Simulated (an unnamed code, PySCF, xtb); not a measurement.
Energy difference R1 → P1, each structure at its B3LYP-D3(BJ)/def2-TZVP stationary point, reached from a drawn start; harmonic modes at that level show minima.
R1, C5H5NO (SMILES O=c1cccc[nH]1) (charge 0, multiplicity 1):
```
atom    x (Å)    y (Å)    z (Å)
----  -------  -------  -------
O      2.6311   0.3473   0.0968
C      1.4153   0.2383   0.0527
C      0.4456   1.3122   0.0324
C     -0.8903   1.0650  -0.0176
C     -1.3993  -0.2619  -0.0524
C     -0.5093  -1.2861  -0.0343
N      0.8252  -1.0376   0.0157
H      0.8430   2.3164   0.0592
H     -1.5862   1.8951  -0.0315
H     -2.4589  -0.4599  -0.0921
H     -0.8011  -2.3267  -0.0578
H      1.4848  -1.8021   0.0291
```
P1, C5H5NO (SMILES Oc1ccccn1) (charge 0, multiplicity 1, Z-matrix in Å and degrees):
```
C
N 1 1.3228
C 2 1.3369 1 117.86
O 1 1.3511 2 117.47 3 180.00
H 4 0.9685 1 106.50 2 0.00
C 3 1.3839 2 123.27 1 -0.01
H 6 1.0807 3 120.57 2 -180.00
H 3 1.0842 2 115.91 1 180.00
C 6 1.3946 7 121.45 3 -180.00
C 9 1.3811 6 119.60 7 -179.99
H 10 1.0804 9 122.48 6 179.99
H 9 1.0825 10 119.95 11 -0.02
```

P less R. No zero-point or thermal terms. One arrangement of each flexible species, with no search for the lowest.

Programs: unnamed code; PySCF for the D3/D4 terms; xtb for the GFN methods. All values are computed, each at the level named.

**Question.** One of these levels gives -0.14 kcal/mol for the reaction energy. Name it.
(A) revPBE-D4/def2-TZVPP
(B) SVWN5/def2-TZVPP
(C) B97M-V/def2-TZVPP
(D) GFN2-xTB

**Answer.** C, B97M-V/def2-TZVPP. The others give -0.89 (GFN2-xTB), 0.96 (SVWN5/def2-TZVPP), 1.58 (revPBE-D4/def2-TZVPP)
